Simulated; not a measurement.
# KScS2: valence-band photoemission, part 3 of 4

Wanted: projected DOS of KScS2, weighted into photoemission and X-ray emission spectra, at several levels of theory.

DFT, PBE, plane-wave PAW, default files, scalar-relativistic (the session's first sound run).

So far. Step 2 (The base run): At this level the gap is 1.75 eV on the path. Step 3 (With LDA): At this level the gap is 1.57 eV on the path.

## Step 5: With RPBE

This step: DFT, RPBE, plane-wave PAW, default files, scalar-relativistic.

The run is repeated with RPBE on the same cell, to see how much the levels hang on the functional.

input.yaml reads:

```yaml
crystal:
  lattice:
    - [1.9053, 1.1000254679, 7.2396666667]
    - [-1.9053, 1.1000254679, 7.2396666667]
    - [0.0, -2.2000509358, 7.2396666667]
  atoms:
    - { symbol: Sc, position: [0.5, 0.5, 0.5] }
    - { symbol: K, position: [0.0, 0.0, 0.0] }
    - { symbol: S, position: [0.76887, 0.76887, 0.76887] }
    - { symbol: S, position: [0.23113, 0.23113, 0.23113] }
kpoints:
  mp_grid: { grid: [8, 8, 8] }
  band_path:
    path:
      - [[0.0, 0.0, 0.0], [0.5, 0.5, 0.5], [0.817942, 0.182058, 0.5]]
      - [[0.5, -0.182058, 0.182058], [0.5, 0.0, 0.0], [0.0, 0.0, 0.0], [0.341029, -0.341029, 0.0]]
      - [[0.658971, 0.0, 0.341029], [0.5, 0.0, 0.5], [0.0, 0.0, 0.0]]
    npoints: 12
scf:
  occupations: { method: fermi_dirac, width: 0.02 }
  n_extra_bands: 12
hamiltonian:
  xc: rpbe
  pseudopotentials: { kind: paw }
output:
  forces: true
  stress: true
  dos:
    projected: true
    de: 0.05
    e_range: [-28, 12]
    nscf_kmesh: { grid: [14, 14, 14] }
  fatbands: true
```

The run is started by

```sh
$ dft run input.yaml --threads 2 --pin off --max-ram 4096MiB --backend cpu --events-out ev --progress --plain --runs-dir out
```

Numbers of over 12 decimals in the logs are rounded to 6 here.

The program printed:

```text
[...]
Crystal: 4 atoms, lattice volume = 91.041 Å³
Basis set: ecut = 420 eV, 1777 PW (Γ), FFT grids on a1−a3, a2−a3, a3, exchange–correlation on 54×54×108 points (8 copies of the dense FFT grid, shifted against one another)
Bands: 28, of which v1, the nominal top of the filled ones, is band 16 counted from 1 (15 counted from 0)
Symmetry: 12 space group operations
[...]
k-points: 65 of 512
[...]
SCF iter   1: F=—  HF=-5500.193219 eV  |F-HF|=—  |Δ(HF+E_count)|=         —  Δρ=2.38e-3  dr2=4.13e-3  ethr=1.77e-3  ⟨swp⟩=5.8  Hψ=9066  notcnv=0  defer=37
[...]
SCF iter   6: F=-5500.193295 eV  HF=-5500.193294 eV  |F-HF|=3.20e-7  |Δ(HF+E_count)|=   6.07e-6  Δρ=1.08e-5  dr2=9.71e-8  ethr=3.13e-10  ⟨swp⟩=7.8  Hψ=9935  notcnv=0
SCF 1 converged in 6 iterations: F = -5500.193295 eV  dr2 = 9.71e-8
[...]
SCF converged after 6 iterations
Free energy (F): -5500.193295 eV
[...]
Internal energy: -5500.193295 eV  (E = F + TS)
E sigma→0 (E₀):  -5500.193295 eV
Fermi energy:    7.195282 eV
[...]
--- Forces (eV/Å), atoms counted from 1 ---
  atom   1  Sc     0.00000000     0.00000000     0.00000000
  atom   2  K      0.00000000     0.00000000     0.00000000
  atom   3  S      0.00000000    -0.00000000    -0.08168000
  atom   4  S      0.00000000     0.00000000     0.08168000
  max |Σ_I F_I| component: 1.39e-17 eV/Å
--- Stress (GPa, compression-positive) ---
        3.486971       0.000000       0.000000
        0.000000       3.486971      -0.000000
        0.000000      -0.000000       3.519546
  P = ⅓ Tr σ = 3.4978 GPa (34.978 kbar)
--- Band table (eV; the first three rows and the last of 65) ---
  k-point 0: bands = [... 12 lower, 4.5326, 5.8543, 6.2736, 6.2736, 8.8091, 8.8091, 9.0749, 10.4950, ... 8 higher]
  k-point 1: bands = [... 12 lower, 4.5684, 5.5471, 5.9133, 6.0311, 8.7998, 9.0740, 9.2609, 10.4128, ... 8 higher]
  k-point 2: bands = [... 12 lower, 4.4189, 4.6497, 5.5915, 5.7417, 8.6232, 9.4852, 9.6496, 10.3377, ... 8 higher]
  k-point 64: bands = [... 12 lower, 4.5710, 5.0088, 6.1747, 6.1747, 8.8276, 8.8276, 9.3099, 10.9466, ... 8 higher]
```

Elapsed: 16 s, on 2 threads of Arm Neoverse V2, shared host; peak memory 0.58 GiB; 32 s of CPU time.

This step gave:

```
free energy                                    : -5500.1933 eV
Fermi energy                                   : 7.195 eV
pressure                                       : 3.498 GPa
gap on the k-mesh                              : 1.841 eV
share of occupied states in no projected shell : 0.0065 of the occupied states in the window
gap on the path                                : 1.841 eV
least direct gap on the path                   : 2.535 eV
```

The electronic bands at the labelled points (eV, zero at the valence-band maximum; v1 is the highest filled band, c1 the lowest empty one):

| point | v4 | v3 | v2 | v1 | c1 | c2 | c3 | c4 |
| --- | --- | --- | --- | --- | --- | --- | --- | --- |
| Γ | -1.74 | -0.42 | 0.00 | 0.00 | 2.54 | 2.54 | 2.80 | 4.22 |
| halfway | -1.72 | -0.83 | -0.05 | -0.05 | 2.54 | 2.54 | 2.94 | 4.50 |
| T | -1.70 | -1.26 | -0.10 | -0.10 | 2.55 | 2.55 | 3.04 | 4.67 |
| halfway | -1.72 | -1.65 | -0.99 | -0.63 | 2.68 | 2.74 | 3.54 | 4.09 |
| H2 | -2.60 | -1.68 | -1.49 | -1.47 | 2.81 | 3.33 | 3.41 | 4.51 |
| jump to H0 | -2.60 | -1.68 | -1.49 | -1.47 | 2.81 | 3.33 | 3.41 | 4.51 |
| halfway | -1.98 | -1.72 | -1.43 | -1.42 | 2.61 | 3.42 | 3.44 | 4.33 |
| L | -1.60 | -1.53 | -1.48 | -1.13 | 2.11 | 3.49 | 3.56 | 4.76 |
| halfway | -1.85 | -1.62 | -0.68 | -0.53 | 2.35 | 3.21 | 3.38 | 4.06 |
| Γ | -1.74 | -0.42 | 0.00 | 0.00 | 2.54 | 2.54 | 2.80 | 4.22 |
| halfway | -2.08 | -1.70 | -1.10 | -0.65 | 2.75 | 2.97 | 3.54 | 4.03 |
| S0 | -2.65 | -1.68 | -1.50 | -1.47 | 2.81 | 3.36 | 3.39 | 4.47 |
| jump to S2 | -2.65 | -1.68 | -1.50 | -1.47 | 2.81 | 3.36 | 3.39 | 4.47 |
| halfway | -1.94 | -1.66 | -1.44 | -1.25 | 2.31 | 3.44 | 3.46 | 4.49 |
| F | -1.75 | -1.59 | -1.10 | -1.04 | 1.84 | 3.48 | 3.56 | 4.60 |
| halfway | -1.81 | -1.60 | -0.72 | -0.66 | 2.36 | 3.20 | 3.30 | 4.34 |
| Γ | -1.74 | -0.42 | 0.00 | 0.00 | 2.54 | 2.54 | 2.80 | 4.22 |

Of the projections kept (Sc s, Sc d, K s, K p, S s, S p, not projected), the largest for each band there; the rest of the weight can lie on other orbitals:

| point | v4 | v3 | v2 | v1 | c1 | c2 | c3 | c4 |
| --- | --- | --- | --- | --- | --- | --- | --- | --- |
| Γ | S p 0.66 | S p 0.98 | S p 0.99 | S p 0.99 | Sc d 0.97 | Sc d 0.97 | Sc d 0.72 | K s 0.49 |
| T | S p 0.65 | S p 0.76 | S p 0.98 | S p 0.98 | Sc d 0.97 | Sc d 0.97 | Sc d 0.77 | Sc d 0.63 |
| H2 | S p 0.83 | S p 0.96 | S p 0.81 | S p 0.82 | Sc d 0.92 | Sc d 0.83 | Sc d 0.87 | Sc d 0.65 |
| H0 | S p 0.83 | S p 0.96 | S p 0.81 | S p 0.82 | Sc d 0.92 | Sc d 0.83 | Sc d 0.87 | Sc d 0.65 |
| L | S p 0.75 | S p 0.70 | S p 0.95 | S p 0.98 | Sc d 0.84 | Sc d 0.99 | Sc d 0.91 | Sc d 0.67 |
| Γ | S p 0.66 | S p 0.98 | S p 0.99 | S p 0.99 | Sc d 0.97 | Sc d 0.97 | Sc d 0.72 | K s 0.49 |

This run's widths, added to any smearing of the DOS itself: Gaussian 0.35 eV, Lorentzian 0.2 eV. The intensity by binding energy, zero at the valence-band maximum; values in % of the maximum within 13 eV:

| binding energy (eV) | 21.2 eV | 100 eV | 600 eV | 1486.7 eV | 8047.8 eV |
| --- | --- | --- | --- | --- | --- |
| -1.0 | 0.951 | 0.614 | 0.292 | 0.249 | 0.106 |
| -0.5 | 1.73 | 1.10 | 0.529 | 0.444 | 0.176 |
| 0.0 | 6.65 | 4.18 | 2.09 | 1.73 | 0.616 |
| 0.5 | 29.2 | 18.3 | 9.21 | 7.62 | 2.67 |
| 1.0 | 52.4 | 32.8 | 15.8 | 13.0 | 4.67 |
| 1.5 | 88.0 | 55.0 | 22.3 | 18.0 | 6.38 |
| 2.0 | 59.4 | 37.1 | 15.0 | 12.1 | 4.40 |
| 2.5 | 42.9 | 27.0 | 12.0 | 9.99 | 4.16 |
| 3.0 | 48.5 | 30.9 | 14.4 | 12.6 | 6.57 |
| 3.5 | 16.3 | 10.4 | 4.65 | 4.08 | 2.24 |
| 4.0 | 2.73 | 1.78 | 0.818 | 0.723 | 0.391 |
| 4.5 | 1.21 | 0.819 | 0.395 | 0.359 | 0.207 |
| 5.0 | 0.743 | 0.533 | 0.271 | 0.258 | 0.165 |
| 5.5 | 0.514 | 0.398 | 0.217 | 0.217 | 0.155 |
| 6.0 | 0.381 | 0.327 | 0.193 | 0.203 | 0.160 |
| 6.5 | 0.294 | 0.290 | 0.186 | 0.206 | 0.178 |
| 7.0 | 0.235 | 0.275 | 0.192 | 0.224 | 0.209 |
| 7.5 | 0.193 | 0.280 | 0.211 | 0.258 | 0.259 |
| 8.0 | 0.161 | 0.305 | 0.248 | 0.316 | 0.338 |
| 8.5 | 0.136 | 0.361 | 0.312 | 0.414 | 0.470 |
| 9.0 | 0.117 | 0.471 | 0.427 | 0.594 | 0.714 |
| 9.5 | 0.102 | 0.710 | 0.668 | 0.976 | 1.25 |
| 10.0 | - | 1.41 | 1.36 | 2.12 | 2.93 |
| 10.5 | - | 7.76 | 7.56 | 12.7 | 19.0 |
| 11.0 | - | 38.2 | 37.4 | 63.8 | 97.3 |
| 11.5 | - | 12.1 | 12.7 | 20.2 | 28.8 |
| 12.0 | - | 5.20 | 5.30 | 6.79 | 6.96 |
| 12.5 | - | 24.7 | 24.7 | 24.9 | 11.7 |
| 13.0 | - | 94.7 | 94.7 | 95.0 | 43.5 |
| 13.5 | - | 14.7 | 14.7 | 14.9 | 7.24 |
| 14.0 | - | 2.55 | 2.54 | 2.62 | 1.41 |
| 14.5 | - | 1.14 | 1.12 | 1.18 | 0.686 |

Maxima picked by a test of local sharpness, so broad peaks and shoulders can be missing; peaks within 0.45 eV of a curve's cut are left out. Valence peaks, by row:

| photon energy (eV) | binding energy (eV) | height (% of the maximum within 13 eV) | main shell | its share (%) |
| --- | --- | --- | --- | --- |
| 21.2 | 2.78 | 60.31 | S 3p | 75.57 |
| 21.2 | 1.68 | 100 | S 3p | 62.12 |
| 100 | 12.93 | 100 | K 3p | 97.16 |
| 100 | 10.93 | 39.37 | S 3s | 81.25 |
| 100 | 2.78 | 38.23 | S 3p | 74.32 |
| 100 | 1.68 | 62.39 | S 3p | 62.07 |
| 600 | 12.93 | 100 | K 3p | 97.39 |
| 600 | 10.93 | 38.37 | S 3s | 95.34 |
| 600 | 2.78 | 17.77 | S 3p | 89.33 |
| 600 | 1.63 | 24.36 | S 3p | 88.99 |
| 1487 | 12.93 | 100 | K 3p | 95.74 |
| 1487 | 10.93 | 65.48 | S 3s | 97.53 |
| 1487 | 2.78 | 15.24 | S 3p | 86.15 |
| 1487 | 1.63 | 19.5 | S 3p | 91.97 |
| 8048 | 12.93 | 45.21 | K 3p | 85.92 |
| 8048 | 10.93 | 100 | S 3s | 98.68 |
| 8048 | 2.83 | 7.292 | S 3p | 56.77 |
| 8048 | 1.63 | 6.844 | S 3p | 84.1 |

Spectra as before, but with a recipe of its own (widths, and in some runs the light), which changes peak heights and what is resolved: Gaussian 0.35 eV, Lorentzian 0.2 eV plus 0 times the binding energy, unpolarised light, analyser at 60°, Fermi edge at 20 K; some photon energies differ too.

The two runs compared:

| quantity | this run | base run | difference |
| --- | --- | --- | --- |
| gap on the path (eV) | 1.8409 | 1.7452 | 0.0957 |
| least direct gap on the path (eV) | 2.5354 | 2.4673 | 0.0681 |
| gap on the k-mesh (eV) | 1.8409 | 1.7452 | 0.0957 |

The two runs differ clearly in the gap on the path: 1.84 eV against 1.75 eV.

At this level the gap is 1.84 eV on the path.

## Step 6: Norm-conserving files

This step: DFT, PBE, plane waves, norm-conserving files, scalar-relativistic.

Norm-conserving files need a higher cutoff and test the potentials from another side.

Edit input.yaml of step 5 so:

```diff
@@ -22,4 +22,4 @@
 hamiltonian:
-  xc: rpbe
-  pseudopotentials: { kind: paw }
+  xc: pbe
+  pseudopotentials: { kind: nc }
 output:
```

The program printed:

```text
[...]
Crystal: 4 atoms, lattice volume = 91.041 Å³
Basis set: ecut = 1061.244064 eV, 7167 PW (Γ), FFT grids on a1−a3, a2−a3, a3, exchange–correlation on 90×90×162 points (8 copies of the dense FFT grid, shifted against one another)
Bands: 28, of which v1, the nominal top of the filled ones, is band 16 counted from 1 (15 counted from 0)
Symmetry: 12 space group operations
[...]
k-points: 65 of 512
[...]
SCF iter   1: F=—  HF=-2692.213488 eV  |F-HF|=—  |Δ(HF+E_count)|=         —  Δρ=2.99e-2  dr2=1.38e0  ethr=3.10e-3  ⟨swp⟩=8.1  Hψ=11329  notcnv=0  defer=60
[...]
SCF iter   8: F=-2691.896253 eV  HF=-2691.896253 eV  |F-HF|=1.52e-8  |Δ(HF+E_count)|=   8.68e-7  Δρ=4.61e-6  dr2=1.38e-8  ethr=3.13e-10  ⟨swp⟩=15.7  Hψ=13160  notcnv=0
SCF 1 converged in 8 iterations: F = -2691.896253 eV  dr2 = 1.38e-8
[...]
SCF converged after 8 iterations
Free energy (F): -2691.896253 eV
[...]
Internal energy: -2691.896253 eV  (E = F + TS)
E sigma→0 (E₀):  -2691.896253 eV
Fermi energy:    7.080813 eV
[...]
--- Forces (eV/Å), atoms counted from 1 ---
  atom   1  Sc    -0.00000000     0.00000000    -0.00000000
  atom   2  K      0.00000000     0.00000000     0.00000000
  atom   3  S      0.00000000    -0.00000000    -0.03172643
  atom   4  S      0.00000000     0.00000000     0.03172643
  max |Σ_I F_I| component: 6.94e-18 eV/Å
--- Stress (GPa, compression-positive) ---
        1.260157       0.000000       0.000000
        0.000000       1.260157       0.000000
       -0.000000       0.000000       1.158525
  P = ⅓ Tr σ = 1.2263 GPa (12.263 kbar)
--- Band table (eV; the first three rows and the last of 65) ---
  k-point 0: bands = [... 12 lower, 4.4509, 5.7770, 6.2039, 6.2039, 8.6792, 8.6792, 8.9065, 10.1798, ... 8 higher]
  k-point 1: bands = [... 12 lower, 4.4876, 5.4588, 5.8376, 5.9566, 8.6658, 8.9476, 9.1011, 10.2746, ... 8 higher]
  k-point 2: bands = [... 12 lower, 4.3137, 4.5706, 5.5123, 5.6631, 8.4839, 9.3608, 9.5117, 10.1958, ... 8 higher]
  k-point 64: bands = [... 12 lower, 4.4901, 4.8746, 6.1019, 6.1019, 8.6986, 8.6986, 9.1725, 10.7247, ... 8 higher]
```

Run time: 67 s. Hardware: 2 threads; peak memory 1.4 GiB; 2.2 min of CPU time.

This step gave:

```
free energy                                    : -2691.8963 eV
Fermi energy                                   : 7.081 eV
pressure                                       : 1.226 GPa
gap on the k-mesh                              : 1.751 eV
share of occupied states in no projected shell : 0.0066 of the occupied states in the window
gap on the path                                : 1.751 eV
least direct gap on the path                   : 2.475 eV
```

Electronic bands along the path, in eV, zero at the valence-band maximum; v1 is the highest filled band, c1 the lowest empty one:

| point | v4 | v3 | v2 | v1 | c1 | c2 | c3 | c4 |
| --- | --- | --- | --- | --- | --- | --- | --- | --- |
| Γ | -1.75 | -0.43 | 0.00 | 0.00 | 2.48 | 2.48 | 2.70 | 3.98 |
| halfway | -1.73 | -0.86 | -0.05 | -0.05 | 2.48 | 2.48 | 2.87 | 4.27 |
| T | -1.71 | -1.33 | -0.10 | -0.10 | 2.50 | 2.50 | 2.97 | 4.52 |
| halfway | -1.73 | -1.67 | -1.01 | -0.65 | 2.61 | 2.66 | 3.49 | 4.01 |
| H2 | -2.63 | -1.70 | -1.50 | -1.48 | 2.73 | 3.27 | 3.36 | 4.48 |
| jump to H0 | -2.63 | -1.70 | -1.50 | -1.48 | 2.73 | 3.27 | 3.36 | 4.48 |
| halfway | -2.00 | -1.73 | -1.44 | -1.44 | 2.55 | 3.36 | 3.39 | 4.29 |
| L | -1.62 | -1.54 | -1.50 | -1.14 | 2.05 | 3.44 | 3.51 | 4.69 |
| halfway | -1.89 | -1.63 | -0.69 | -0.54 | 2.28 | 3.16 | 3.31 | 3.99 |
| Γ | -1.75 | -0.43 | 0.00 | 0.00 | 2.48 | 2.48 | 2.70 | 3.98 |
| halfway | -2.12 | -1.72 | -1.12 | -0.66 | 2.69 | 2.92 | 3.48 | 3.98 |
| S0 | -2.67 | -1.70 | -1.51 | -1.48 | 2.75 | 3.31 | 3.34 | 4.44 |
| jump to S2 | -2.67 | -1.70 | -1.51 | -1.48 | 2.75 | 3.31 | 3.34 | 4.44 |
| halfway | -1.97 | -1.67 | -1.45 | -1.25 | 2.23 | 3.39 | 3.40 | 4.46 |
| F | -1.76 | -1.61 | -1.11 | -1.05 | 1.75 | 3.43 | 3.51 | 4.58 |
| halfway | -1.84 | -1.61 | -0.73 | -0.67 | 2.29 | 3.15 | 3.23 | 4.30 |
| Γ | -1.75 | -0.43 | 0.00 | 0.00 | 2.48 | 2.48 | 2.70 | 3.98 |

Of the projections kept (Sc s, Sc d, K s, K p, S s, S p, not projected), the largest for each band there; the rest of the weight can lie on other orbitals:

| point | v4 | v3 | v2 | v1 | c1 | c2 | c3 | c4 |
| --- | --- | --- | --- | --- | --- | --- | --- | --- |
| Γ | S p 0.66 | S p 0.98 | S p 0.99 | S p 0.99 | Sc d 0.97 | Sc d 0.97 | Sc d 0.70 | K s 0.47 |
| T | S p 0.65 | S p 0.74 | S p 0.98 | S p 0.98 | Sc d 0.97 | Sc d 0.97 | Sc d 0.77 | not projected 0.76 |
| H2 | S p 0.83 | S p 0.95 | S p 0.82 | S p 0.82 | Sc d 0.91 | Sc d 0.83 | Sc d 0.87 | Sc d 0.65 |
| H0 | S p 0.83 | S p 0.95 | S p 0.82 | S p 0.82 | Sc d 0.91 | Sc d 0.83 | Sc d 0.87 | Sc d 0.65 |
| L | S p 0.75 | S p 0.70 | S p 0.95 | S p 0.98 | Sc d 0.83 | Sc d 0.99 | Sc d 0.91 | not projected 0.93 |
| Γ | S p 0.66 | S p 0.98 | S p 0.99 | S p 0.99 | Sc d 0.97 | Sc d 0.97 | Sc d 0.70 | K s 0.47 |

This run's widths, added to any smearing of the DOS itself: Gaussian 0.15 eV, Lorentzian 0.05 eV. The intensity by binding energy, zero at the valence-band maximum; values in % of the maximum within 13 eV:

| binding energy (eV) | 21.2 eV | 100 eV | 150 eV | 1486.7 eV | 5950 eV |
| --- | --- | --- | --- | --- | --- |
| -1 | 0.147 | 0.0857 | 0.0638 | 0.0351 | 0.0171 |
| 0 | 1.74 | 0.985 | 0.765 | 0.424 | 0.176 |
| 1 | 34.1 | 19.3 | 14.7 | 7.91 | 3.39 |
| 2 | 35.8 | 20.2 | 14.3 | 6.81 | 2.96 |
| 3 | 31.8 | 18.4 | 13.5 | 7.75 | 4.68 |
| 4 | 0.435 | 0.256 | 0.187 | 0.105 | 0.0617 |
| 5 | 0.119 | 0.0772 | 0.0576 | 0.0377 | 0.0252 |
| 6 | 0.0607 | 0.0472 | 0.0365 | 0.0295 | 0.0235 |
| 7 | 0.0374 | 0.0396 | 0.0319 | 0.0324 | 0.0298 |
| 8 | 0.0255 | 0.0439 | 0.0367 | 0.0457 | 0.0471 |
| 9 | 0.0186 | 0.0676 | 0.0572 | 0.0855 | 0.0974 |
| 10 | - | 0.195 | 0.161 | 0.292 | 0.377 |
| 11 | - | 32.2 | 25.0 | 54.3 | 77.7 |
| 12 | - | 0.972 | 0.885 | 1.38 | 1.50 |
| 13 | - | 58.6 | 58.3 | 59.9 | 32.9 |
| 14 | - | 0.313 | 0.308 | 0.327 | 0.198 |

Spectra as before, but with a recipe of its own (widths, and in some runs the light), which changes peak heights and what is resolved: Gaussian 0.15 eV, Lorentzian 0.05 eV plus 0 times the binding energy, unpolarised light, analyser at 60°, Fermi edge at 300 K; some photon energies differ too.

The two runs compared:

| quantity | this run | base run | difference |
| --- | --- | --- | --- |
| gap on the path (eV) | 1.7511 | 1.7452 | 0.00590 |
| least direct gap on the path (eV) | 2.4752 | 2.4673 | 0.00790 |
| gap on the k-mesh (eV) | 1.7511 | 1.7452 | 0.00586 |

The gap on the path, least direct gap on the path and gap on the k-mesh move by 0.01 eV at most against the base run, so this change doesn't matter for them.

(Continued in part 4 of 4.)

[Logs are printed without paths, hosts, clocks, repeated set-up lines and the standing remarks that a program may print on its own settings, such as how far it seeks lower states.]

[Hosts, paths, dates, database ids (printed as entryN), source tags and the programs' standing remarks are cut or masked in the printed files.]

[Maps of the electrostatic potential energy from the program leave out the sawtooth potential of an applied field or a dipole correction, so their vacuum need not be flat; work functions include it.]

[Peak lists hold at most the 14 tallest peaks of each spectrum; further lines can be left out.]
